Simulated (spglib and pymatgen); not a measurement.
Simulated powder pattern, Co Kα, λ = 1.79026 Å (kinematic, ideal powder, no thermal factors, no anomalous dispersion; the 14 strongest lines at most, above 1 %, up to 2θ = 90°):

```
2θ (°)  I/Imax (%)
------  ----------
22.25          1.6
31.67          1.4
39.05          100
45.40           49
66.15           33
79.57           39
83.88           12
```

**Question.** To which candidate does the pattern belong?
A) GdIn3, Pm-3m (No. 221), a = b = c = 4.6393 Å, α = β = γ = 90.00°
B) InBi, P4/nmm, origin choice 1 (No. 129), a = b = 4.9108 Å, c = 5.2223 Å, α = β = γ = 90.00°
C) InSb, F-43m (No. 216), a = b = c = 6.6332 Å, α = β = γ = 90.00°
D) Gd2O3, P-3m1 (No. 164), a = b = 3.7285 Å, c = 5.8941 Å, α = β = 90.00°, γ = 120.00°

**Answer.** A, GdIn3, Pm-3m (No. 221), a = b = c = 4.6393 Å, α = β = γ = 90.00°

Other candidates: Gd2O3, DFT-relaxed, Materials Project mp-20470; InSb, DFT-relaxed, Materials Project mp-20012; InBi, DFT-relaxed, Materials Project mp-23313.

Coordinates from mp-20258 of the Materials Project (computed, not measured). Analysis: spglib and pymatgen, 0.01 Å.
